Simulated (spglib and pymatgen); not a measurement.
# Fe3N: one structure

Given:

```
CELL_PARAMETERS angstrom
      4.68142     0.00000     0.00000
     -2.34071     4.05423     0.00000
      0.00000     0.00000     4.29977
ATOMIC_POSITIONS crystal
  Fe 0.67839 0.67839 0.00000
  Fe 0.00000 0.67839 0.50000
  Fe 0.32161 0.00000 0.00000
  Fe 0.32161 0.32161 0.50000
  Fe 0.00000 0.32161 0.00000
  Fe 0.67839 0.00000 0.50000
  N  0.66667 0.33333 0.25000
  N  0.33333 0.66667 0.75000
```

### Question
Find the space group, the conventional cell and the occupied Wyckoff positions.

### Answer
Hexagonal, point group 622, Pearson symbol hP8; the primitive cell holds 8 atoms. Sites, in one of the equivalent choices of origin:

Space group P6₃22 (No. 182); a = b = 4.6814 Å, c = 4.2998 Å, α = β = 90.00°, γ = 120.00°

```json
[
 {"atom": "Fe", "site": "6g", "symmetry": ".2.", "x": "0.0000", "y": "0.3216", "z": "0.0000"},
 {"atom": "N", "site": "2d", "symmetry": "3.2", "x": "0.6667", "y": "0.3333", "z": "0.2500"}
]
```

The structure is the DFT-relaxed one (GGA, GGA+U or r2SCAN) of Materials Project entry mp-1804. Worked out with spglib and pymatgen to 0.01 Å.
